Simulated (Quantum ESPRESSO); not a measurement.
Output of a Quantum ESPRESSO run (abridged):

```
     G-vector sticks info
     --------------------
     sticks:   dense  smooth     PW     G-vecs:    dense   smooth      PW
     Sum         313     253     85                 3719     2733     537

     bravais-lattice index     =            2
     lattice parameter (alat)  =       6.7972  a.u.
     unit-cell volume          =      78.5110 (a.u.)^3
     number of atoms/cell      =            2
     number of atomic types    =            2
     number of electrons       =         8.00
     number of Kohn-Sham states=            8
     kinetic-energy cutoff     =      40.0000  Ry
     charge density cutoff     =     200.0000  Ry
     scf convergence threshold =      1.0E-08
     mixing beta               =       0.4000
     number of iterations used =            8  plain     mixing
     Exchange-correlation= SLA  PW   PBE  PBE
                           (   1   4   3   4   0   0   0)

     crystal axes: (cart. coord. in units of alat)
               a(1) = (  -0.500000   0.000000   0.500000 )
               a(2) = (   0.000000   0.500000   0.500000 )
               a(3) = (  -0.500000   0.500000   0.000000 )

     reciprocal axes: (cart. coord. in units 2 pi/alat)
               b(1) = ( -1.000000 -1.000000  1.000000 )
               b(2) = (  1.000000  1.000000  1.000000 )
               b(3) = ( -1.000000  1.000000 -1.000000 )

     ./b_pbe_v1.4.uspp.F.UPF
     Pseudo is Ultrasoft + core correction, Zval =  3.0
     Using radial grid of  781 points,  4 beta functions with:
     Q(r) pseudized with  8 coefficients,  rinner =    1.100   1.100   1.100

     ./n_pbe_v1.2.uspp.F.UPF
     Pseudo is Ultrasoft + core correction, Zval =  5.0
     Using radial grid of  729 points,  4 beta functions with:
     Q(r) pseudized with  8 coefficients,  rinner =    0.900   0.900   0.900

     atomic species   valence    mass     pseudopotential
     B                 3.00    10.81000     B ( 1.00)
     N                 5.00    14.00700     N ( 1.00)

     24 Sym. Ops. (no inversion) found

   Cartesian axes

     site n.     atom                  positions (alat units)
         1        B      tau(   1) = (   0.0000000   0.0000000   0.0000000  )
         2        N      tau(   2) = (  -0.2500000   0.2500000   0.2500000  )

     number of k points=    72  Fermi-Dirac smearing, width (Ry)=  0.0015
                       cart. coord. in units 2pi/alat
        k(    1) = (   0.0000000   0.0000000   0.0000000), wk =   0.0011574
        k(    2) = (  -0.0833333   0.0833333  -0.0833333), wk =   0.0092593
        k(    3) = (  -0.1666667   0.1666667  -0.1666667), wk =   0.0092593
   [... 69 lines left out ...]

     Dense  grid:     3719 G-vectors     FFT dimensions: (  24,  24,  24)

     Smooth grid:     2733 G-vectors     FFT dimensions: (  20,  20,  20)

     Initial potential from superposition of free atoms

     starting charge       7.9997, renormalised to       8.0000

     Self-consistent Calculation

     iteration #  1     ecut=    40.00 Ry     beta= 0.40
     Davidson diagonalization with overlap
     ethr =  1.00E-02,  avg # of iterations =  2.7

     total energy              =     -26.68452169 Ry
     estimated scf accuracy    <       0.21862836 Ry

     iteration #  2     ecut=    40.00 Ry     beta= 0.40
     Davidson diagonalization with overlap
     ethr =  2.73E-03,  avg # of iterations =  1.2

     total energy              =     -26.70977712 Ry
     estimated scf accuracy    <       0.02107985 Ry

     iteration #  3     ecut=    40.00 Ry     beta= 0.40
     Davidson diagonalization with overlap
     ethr =  2.63E-04,  avg # of iterations =  1.3

     total energy              =     -26.70936962 Ry
     estimated scf accuracy    <       0.00525530 Ry

   [... 3 blocks of this kind left out ...]

     iteration #  7     ecut=    40.00 Ry     beta= 0.40
     Davidson diagonalization with overlap
     ethr =  1.93E-09,  avg # of iterations =  2.3

     total energy              =     -26.70970861 Ry
     estimated scf accuracy    <       0.00000003 Ry

     iteration #  8     ecut=    40.00 Ry     beta= 0.40
     Davidson diagonalization with overlap
     ethr =  3.71E-10,  avg # of iterations =  1.5

     End of self-consistent calculation

          k = 0.0000 0.0000 0.0000 (   331 PWs)   bands (ev):

    -8.9835  11.4054  11.4054  11.4054  20.3000  20.3000  20.3000  22.0398

          k =-0.0833 0.0833-0.0833 (   332 PWs)   bands (ev):

    -8.8126  10.4847  11.2213  11.2213  20.5359  20.5793  20.5793  22.5851

   [... 70 blocks of this kind left out ...]

     the Fermi energy is    15.1657 ev

!    total energy              =     -26.70970861 Ry
     estimated scf accuracy    <          3.1E-09 Ry
     smearing contrib. (-TS)   =       0.00000000 Ry
     internal energy E=F+TS    =     -26.70970861 Ry

     The total energy is F=E-TS. E is the sum of the following terms:
     one-electron contribution =       4.76007289 Ry
     hartree contribution      =       3.57982501 Ry
     xc contribution           =      -8.57644746 Ry
     ewald contribution        =     -26.47315905 Ry

     convergence has been achieved in   8 iterations

     Forces acting on atoms (cartesian axes, Ry/au):

     atom    1 type  1   force =    -0.00000000   -0.00000000   -0.00000000
     atom    2 type  2   force =     0.00000000    0.00000000    0.00000000

     Total force =     0.000000     Total SCF correction =     0.000000

          total   stress  (Ry/bohr**3)                   (kbar)     P=       87.82
   0.00059700   0.00000000  -0.00000000           87.82        0.00       -0.00
  -0.00000000   0.00059700   0.00000000           -0.00       87.82        0.00
  -0.00000000   0.00000000   0.00059700           -0.00        0.00       87.82

   JOB DONE.
```

Q: What input produced this log?

A: Other spellings and defaults could give the same log, and not every line can be read from it. The input that was run (DFT, PBE, plane waves, GBRV 1.5 ultrasoft (PBE) pseudopotentials):

```fortran
&CONTROL
 calculation = 'scf',
 outdir = './tmp',
 pseudo_dir = './',
 tprnfor = .true.,
 tstress = .true.,
/
&SYSTEM
 ibrav = 2,
 celldm(1) = 6.7972012511,
 nat = 2,
 ntyp = 2,
 ecutwfc = 40,
 ecutrho = 200,
 occupations = 'smearing',
 smearing = 'fermi-dirac',
 degauss = 0.00147,
/
&ELECTRONS
 conv_thr = 1e-8,
 mixing_beta = 0.4,
/
ATOMIC_SPECIES
B     10.8100  b_pbe_v1.4.uspp.F.UPF
N     14.0070  n_pbe_v1.2.uspp.F.UPF
ATOMIC_POSITIONS {crystal}
B     0.0000000000    0.0000000000    0.0000000000
N     0.2500000000    0.2500000000    0.2500000000
K_POINTS {automatic}
12 12 12  0 0 0
```

The starting cell has typed, rounded lattice constants, without a prior relaxation at this level. Its lattice was rescaled by up to half a per cent. With a pressure of about 9 GPa the cell is away from its equilibrium volume at this level.
